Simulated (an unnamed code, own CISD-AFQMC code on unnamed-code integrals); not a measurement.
AlCl, SMILES `[Al][Cl]` (excited triplet) (charge 0, multiplicity 3). This triplet is an excited state, 2.96 eV above the relaxed singlet at the level composite: frozen-core CCSD(T) with HF/cc-pV5Z and the correlation energy extrapolated as X^-3 from cc-pVQZ and cc-pV5Z, plus CCSDT(Q) minus CCSD(T) in cc-pVTZ // B3LYP-D3(BJ)/def2-TZVP (unnamed code).

Z-matrix (Å, degrees):
```
Al
Cl 1 2.1255
```
Charge 0, spin multiplicity 3.

Frozen-core correlation energies in cc-pVDZ at a geometry from B3LYP-D3(BJ)/def2-TZVP, on an HF energy of -701.40493 Ha (<S^2> = 2.00). Wave-function levels are from the unnamed code, the walk from an own CISD-AFQMC code on the unnamed code integrals (time step 0.005/Ha, trial state from CCSD amplitudes, largest double 0.03).

| level | correlation energy (mHa) |
|---|---|
| MP2 | -156.8 |
| CCSD | -173.3 |
| CCSD(T) | -177.3 |
| CCSDTQ | -178.2 |

**Question.** What correlation energy does phaseless AFQMC give, and where does it lie among these levels?

**Answer.** -178.1 ± 0.2 mHa (one standard error). AFQMC minus each level: MP2 -21.3 mHa, CCSD -4.8 mHa, CCSD(T) -0.8 mHa, CCSDTQ +0.1 mHa.
